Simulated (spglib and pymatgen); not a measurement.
Space group Pbam (No. 55); a = 6.0565 Å, b = 11.7159 Å, c = 3.5708 Å, α = β = γ = 90.00°

```json
[
 {"atom": "Pr", "site": "4g", "symmetry": "..m", "x": "0.1236", "y": "0.1515", "z": "0.0000"},
 {"atom": "Cr", "site": "4g", "symmetry": "..m", "x": "0.1191", "y": "0.4227", "z": "0.0000"},
 {"atom": "B", "site": "4h", "symmetry": "..m", "x": "0.2755", "y": "0.3193", "z": "0.5000"},
 {"atom": "B", "site": "4h", "symmetry": "..m", "x": "0.3581", "y": "0.4671", "z": "0.5000"},
 {"atom": "B", "site": "4h", "symmetry": "..m", "x": "0.3892", "y": "0.0454", "z": "0.5000"},
 {"atom": "B", "site": "4h", "symmetry": "..m", "x": "0.4778", "y": "0.1879", "z": "0.5000"}
]
```

Problem. List all atoms of the conventional cell.

Solution. 24 atoms, in fractional coordinates:

```
atom       x       y       z
----  ------  ------  ------
Pr    0.1236  0.1515  0.0000
Pr    0.3764  0.6515  0.0000
Pr    0.6236  0.3485  0.0000
Pr    0.8764  0.8485  0.0000
Cr    0.1191  0.4227  0.0000
Cr    0.3809  0.9227  0.0000
Cr    0.6191  0.0773  0.0000
Cr    0.8809  0.5773  0.0000
B     0.2245  0.8193  0.5000
B     0.2755  0.3193  0.5000
B     0.7245  0.6807  0.5000
B     0.7755  0.1807  0.5000
B     0.1419  0.9671  0.5000
B     0.3581  0.4671  0.5000
B     0.6419  0.5329  0.5000
B     0.8581  0.0329  0.5000
B     0.1108  0.5454  0.5000
B     0.3892  0.0454  0.5000
B     0.6108  0.9546  0.5000
B     0.8892  0.4546  0.5000
B     0.0222  0.6879  0.5000
B     0.4778  0.1879  0.5000
B     0.5222  0.8121  0.5000
B     0.9778  0.3121  0.5000
```

Coordinates from mp-1191933 of the Materials Project (computed, not measured). Analysis: spglib and pymatgen, 0.01 Å.
